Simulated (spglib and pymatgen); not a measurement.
## Cs3CdH5: a form to analyse

Space group I4/mcm (No. 140); a = 8.4033 Å, b = 8.4033 Å, c = 12.6819 Å, α = 90.00°, β = 90.00°, γ = 90.00°

```tsv
atom	site	symmetry	x	y	z
Cs	8h	m.2m	0.1806	0.3194	0.0000
Cs	4a	422	0.0000	0.0000	0.2500
Cd	4b	-42m	0.0000	0.5000	0.2500
H	4c	4/m..	0.0000	0.0000	0.0000
H	16l	..m	0.3764	0.1236	0.1629
```

### Question
Compute the powder pattern for Fe Kα radiation (λ = 1.93735 Å).

### Answer
Simulated powder pattern, Fe Kα, λ = 1.93735 Å (kinematic, ideal powder, no thermal factors, no anomalous dispersion; the 30 strongest lines at most, above 1 %, up to 2θ = 90°):

| 2θ (°) | I/Imax (%) | hkl |
|---|---|---|
| 25.82 | 3.3 | (112) |
| 26.66 | 3.0 | (200) |
| 31.19 | 40 | (211) |
| 32.11 | 100 | (202) |
| 35.58 | 29 | (004) |
| 38.06 | 24 | (220) |
| 40.35 | 22 | (213) |
| 42.21 | 5.3 | (222) |
| 42.76 | 4.4 | (310) |
| 46.56 | 3.6 | (312) |
| 53.08 | 19 | (224) |
| 54.87 | 8.6 | (215) |
| 56.80 | 3.6 | (314) |
| 57.55 | 13 | (411) |
| 58.12 | 9.3 | (402) |
| 61.64 | 6.3 | (332) |
| 61.73 | 16 | (206) |
| 62.06 | 7.1 | (420) |
| 63.69 | 9.4 | (413) |
| 65.05 | 7.6 | (422) |
| 67.16 | 3.1 | (404) |
| 70.43 | 3.3 | (334) |
| 72.82 | 3.8 | (217) |
| 73.63 | 8.8 | (424) |
| 75.14 | 6.0 | (415) |
| 75.33 | 3.5 | (008) |
| 81.10 | 3.9 | (406) |
| 87.23 | 3.6 | (426) |
| 87.52 | 4.4 | (600) |
| 87.67 | 4.9 | (228) |

Coordinates from mp-1184118 of the Materials Project (computed, not measured). Worked out with spglib and pymatgen to 0.01 Å.
